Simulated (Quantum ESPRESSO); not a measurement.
# Quadrupole interaction in KNaICl (changed cell)

```yaml
crystal:
  lattice:
    - [4.46530, 0.00000, 0.00000]
    - [0.00000, 4.46530, 0.00000]
    - [0.00000, 0.00000, 6.95544]
  atoms:
    - { symbol: K, position: [0.50000, 0.50000, 0.50000] }
    - { symbol: Na, position: [0.00000, 0.00000, 0.00000] }
    - { symbol: I, position: [0.50000, 0.50000, 0.00000] }
    - { symbol: Cl, position: [0.00000, 0.00000, 0.50000] }
```
The cell was made here from a computed Materials Project entry: strained by +2 % along the unique axis and by -1 % across it, atoms relaxed (PBE without dispersion, pw.x of a modified build of Quantum ESPRESSO, symmetry kept). The parent is KNaICl in P4/mmm; whether this form has been observed was not checked. Stability against distortions was not tested.

Principal values are ordered |Vxx| ≤ |Vyy| ≤ |Vzz|, η = (Vxx − Vyy)/Vzz, and C_Q = eQVzz/h is given by its size. Cores are frozen. Against all-electron runs on small test molecules, this scheme's |Vzz| missed by +10 % on K, −3 to −9 % on Cl. Na, I had no test against all-electron runs. Spin–orbit coupling is left out, a limit on I. The structure is static (0 K, no zero-point motion).

Quadrupole moments taken as inputs (sizes, barn, from the tables of PySCF and pymatgen): ³⁹K 0.0585, ²³Na 0.104, ¹²⁷I 0.696, ³⁵Cl 0.0817.

What do the calculations give at each independent site (field gradients by a PBE PAW density (pw.x of Quantum ESPRESSO, JTH datasets) with the all-electron reconstruction of Petrilli and co-workers, 30 Ha, k-mesh 5×5×4 through Γ)?


```csv
site,site symmetry,Vzz (a.u.),η_Q,∣C_Q∣ (MHz)
K (atom 1),4/mmm,0.116,0.00,1.60 (³⁹K)
Na (atom 2),4/mmm,0.074,0.00,1.82 (²³Na)
I (atom 3),4/mmm,-0.771,0.00,126 (¹²⁷I)
Cl (atom 4),4/mmm,0.151,0.00,2.90 (³⁵Cl)
```
